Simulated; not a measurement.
A self-consistent single point of MnIr₃ (P6_3/mmc, 8 atoms in the cell) with the unnamed code.

Method of the run: LDA (PW92), default PAW files made with PBE (plane waves; the unnamed code).

```xyz
8
Lattice="5.4288 0.0000 0.0000 -2.7144 4.7015 0.0000 0.0000 0.0000 4.3543" Properties=species:S:1:pos:R:3 pbc="T T T"
Ir     2.7144     3.1895     1.0886
Ir    -1.4050     3.9455     3.2658
Ir     1.3094     0.7560     1.0886
Ir     0.0000     1.5120     3.2658
Ir     4.1194     0.7560     1.0886
Ir     1.4050     3.9455     3.2658
Mn     0.0000     3.1343     1.0886
Mn     2.7144     1.5672     3.2658
```
Moments meant for the start (each program seeds them in its own way; μB, in the order of the atoms Ir Ir Ir Ir Ir Ir Mn Mn): 0.0 0.0 0.0 0.0 0.0 0.0 4.0 4.0.

Reference input (self-consistent single point, DFT, PBEsol, plane waves, default PAW files made with PBE): basis.ecutwfc = 420 eV; kpoints.mp_grid.grid = 5 5 5; hamiltonian.xc = pbesol; hamiltonian.pseudopotentials = {kind: paw} (the program's default PAW files); magnetization.spin_polarized = true; scf.occupations.method = gaussian; scf.occupations.width = 0.1 eV. This run's input differs from it in these lines:

Input for the unnamed code:
```diff
@@ -20,3 +20,3 @@
 hamiltonian:
-  xc: pbesol
+  xc: lda
   pseudopotentials: { kind: paw }
```

Log, with long lists cut:

```
SCF iter   1: F=—  HF=-77664.243528 eV  |F-HF|=—  |Δ(HF+E_count)|=         —  Δρ=9.82e-2 (↑6.75e-2 ↓9.82e-2)  dr2=1.38e1  dr2_m=5.30e0  M=3.961 μB ∫|m|=4.988 μB  β_m=0.30  ethr=3.10e-3  ⟨swp⟩=5.0  Hψ=7690  notcnv=0  defer=36
Mixer restart at iter 1: flushing history
all-band conjugate gradients solve this SCF's bands
preconditioner: auto → Kerker (q_TF=auto, 2.808 Å⁻¹)
   [... lines left out ...]
SCF iter  11: F=—  HF=-77663.053023 eV  |F-HF|=—  |Δ(HF+E_count)|=   1.17e-8  Δρ=4.81e-6 (↑4.40e-6 ↓4.81e-6)  dr2=1.25e-7  dr2_m=2.20e-10  M=3.624 μB ∫|m|=5.032 μB  β_m=0.99  ethr=2.73e-11  ⟨swp⟩=2.2  Hψ=3144  notcnv=0  defer=234
SCF iter  12: F=-77663.053023 eV  HF=-77663.053023 eV  |F-HF|=7.42e-10  |Δ(HF+E_count)|=   6.17e-9  Δρ=4.43e-7 (↑4.43e-7 ↓2.79e-7)  dr2=7.61e-10  dr2_m=7.62e-12  M=3.624 μB ∫|m|=5.032 μB  ethr=2.73e-11  ⟨swp⟩=8.0  Hψ=7723  notcnv=0
SCF 1 converged in 12 iterations: F = -77663.053023 eV  dr2 = 7.61e-10
Magnetization: 3.6242 μB (67.8121 up, 64.1879 down)
Absolute magnetization: 5.0402 μB (∫|ρ↑−ρ↓|, with the PAW one-centre terms)
Spin contamination: 0.6527 ħ² per cell (⟨S²⟩ above its minimum at these occupations)
Per-site moments (μB) at R_I (Å): [(-0.08340600368295992, 1.080283887096246), (-0.08340600368296062, 1.0802838870962457), (-0.08340600368295993, 1.080283887096246), (-0.08340600368296006, 1.080283887096246), (-0.08340600368296001, [...]
Free energy (F): -77663.053023 eV
Internal energy: -77663.000610 eV  (E = F + TS)
E sigma→0 (E₀):  -77663.026817 eV
Entropy (-TS):   -0.052413 eV (-6.552 meV/atom)
Fermi energy:    23.166572 eV
--- Forces (eV/Å), atoms counted from 1 ---
  atom   1  Ir    -0.00000011    -2.09731950     0.00000000
   [... lines left out ...]
  atom   8  Mn    -0.00000000    -0.00000000     0.00000000
--- Stress (GPa, compression-positive) ---
      -15.208598      -0.000000       0.000000
        0.000000     -15.208598       0.000000
        0.000000       0.000000     -12.472551
  P = ⅓ Tr σ = -14.2966 GPa (-142.966 kbar)
  The stress holds the Pulay correction. Without it, at fixed plane waves, as pw.x and ABINIT print it: P = -14.3451 GPa
```

The run converged in 12 iterations. Against the reference run the pressure goes from -7.28 to -14.30 GPa, the largest force goes from 2.145 to 2.097 eV/Å and the size of the net moment goes from 0.49 to 0.45 μB/atom.

The starting cell was generated: these elements placed on a structure prototype, without a prior relaxation; it need not be a known phase or ordering of this composition. The magnetic order is the one reached from the typed start; others were not searched systematically. With a pressure of about -14 GPa the cell is away from its equilibrium volume at this level. Forces in this geometry exceed 1 eV/Å. The unnamed code's pressure includes its estimate of the finite-basis (Pulay) stress.
